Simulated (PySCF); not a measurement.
HfOBr, SMILES [O]=[Hf][Br] (connectivity only; charge and spin as stated), neutral, multiplicity 2. Geometry optimised at B3LYP-D3(BJ)/def2-TZVP. The multiplicity is an assumed one; other spin states were not compared. The def2 effective core potentials stand for the cores of Hf; spin–orbit coupling is left out.

These are B3LYP-D3(BJ)/def2-TZVP (PySCF) values and carry that method's errors.

Harmonic wavenumbers (cm⁻¹): 144, 242, 944. Rotational constants (GHz): 13.95, 1.304, 1.192; symmetry number 1.

### Question
Work out the zero-point energy and the ideal-gas rigid-rotor harmonic-oscillator thermochemistry at 298.15 K and 1 atm.

### Answer
ZPE = ½ Σ hcν = ½ × 1330 cm⁻¹ = 1.90 kcal/mol. H − E(el) = 5.02 kcal/mol. Entropy in cal/(mol K): translation 42.73, rotation 27.10, vibration 4.66, spin 1.38, total 75.86. G − E(el) = -17.59 kcal/mol. Cp = 12.08 cal/(mol K). Modes under 150 cm⁻¹ make the vibrational entropy uncertain.
